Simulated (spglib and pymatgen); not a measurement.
Space group P4/nmm, origin choice 1 (No. 129); a = b = 3.7200 Å, c = 6.7700 Å, α = β = γ = 90.00°

```
atom  site  symmetry       x       y       z
----  ----  --------  ------  ------  ------
Er      2c       4mm  0.5000  0.0000  0.2269
S       2c       4mm  0.0000  0.5000  0.3554
F       2a      -4m2  0.0000  0.0000  0.0000
```

### Question
Generate every atomic position in the conventional cell.

### Answer
6 atoms, in fractional coordinates:

| atom | x | y | z |
|---|---|---|---|
| Er | 0.0000 | 0.5000 | 0.7731 |
| Er | 0.5000 | 0.0000 | 0.2269 |
| S | 0.0000 | 0.5000 | 0.3554 |
| S | 0.5000 | 0.0000 | 0.6446 |
| F | 0.0000 | 0.0000 | 0.0000 |
| F | 0.5000 | 0.5000 | 0.0000 |

Coordinates from mp-10932 of the Materials Project (computed, not measured). (spglib and pymatgen; tolerance 0.01 Å.)
